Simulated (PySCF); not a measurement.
Mg(GeH3)(OSiH3) (GeH6MgOSi), SMILES [GeH3][Mg][O][SiH3].

Coordinates come from a B3LYP-D3(BJ)/def2-SVP optimisation. The structure was generated by enumeration; whether it is a known compound was not checked. One conformer was computed; it need not be the lowest.

The numbers are results of C-PCM-B3LYP/def2-SVP (PySCF 2.14.0), not measurements.

The values are the electrostatic part of the solvation free energy, E(continuum) − E(gas) at the gas-phase geometry, in a cavity of scaled van der Waals radii (PySCF's table); cavitation and dispersion terms are not included. A continuum can't describe solvent molecules that bind to the metal. In vacuum the orbital gap is 5.85 eV. The dipole moment in vacuum is 0.92 D.

Computed values in water (ε = 78.36), methanol (ε = 32.61), ethylethanoate (ε = 5.99):
| solvent | ε | ΔG(elec) (kcal/mol) | dipole (D) | gap (eV) |
|---|---|---|---|---|
| water | 78.36 | -9.9 | 0.24 | 5.96 |
| methanol | 32.61 | -9.7 | 0.26 | 5.96 |
| ethylethanoate | 5.99 | -8.1 | 0.39 | 5.94 |
